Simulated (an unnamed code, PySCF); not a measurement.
System: isopropyl alcohol, C₃H₈O (charge 0, singlet). 
Structure (B3LYP-D3(BJ)/def2-TZVP (unnamed code) minimum search):
```
C
H 1 1.0990
O 1 1.4321 2 109.08
H 3 0.9632 1 108.59 2 64.90
C 1 1.5170 2 108.77 3 -115.69
H 5 1.0902 1 110.41 2 60.35
H 5 1.0911 6 108.64 1 121.46
H 5 1.0918 6 108.33 7 117.84
C 1 1.5228 2 108.86 3 121.37
H 9 1.0919 1 110.24 2 180.00
H 9 1.0921 10 108.60 1 121.71
H 9 1.0933 10 108.30 11 116.63
```
Charge 0, spin multiplicity 1.

Total electronic energies in hartree. Correlated levels leave the core frozen unless marked. Spin-orbit coupling is left out. Non-relativistic. CBS(X,Y): correlation extrapolated as X^-3; Hartree-Fock from the larger set. The bracket is a focal-point correction in the basis named.

```csv
level,program,energy (Eh)
BLYP-D3(BJ)/def2-TZVPD,unnamed code + dftd3,-194.36244
BLYP/def2-TZVPD,unnamed code,-194.34753
revPBE-D4/def2-TZVPD,unnamed code + dftd4,-194.39642
r2SCAN-D3(BJ)/def2-TZVPD,unnamed code + dftd3,-194.32218
PBE0-D4/def2-TZVPD,unnamed code + dftd4,-194.21164
TPSSh-D4/def2-TZVPD,PySCF + dftd4,-194.45386
r2SCAN0-D4/def2-TZVPD,unnamed code + dftd4,-194.30220
CCSD(T)/cc-pVDZ,unnamed code,-193.82752
"RI-MP2/CBS(cc-pVTZ,cc-pVQZ)+[CCSD(T)-MP2]/cc-pVTZ",unnamed code,-194.1456
```

Totals of different functionals don't rank their quality; only differences between species are comparable.
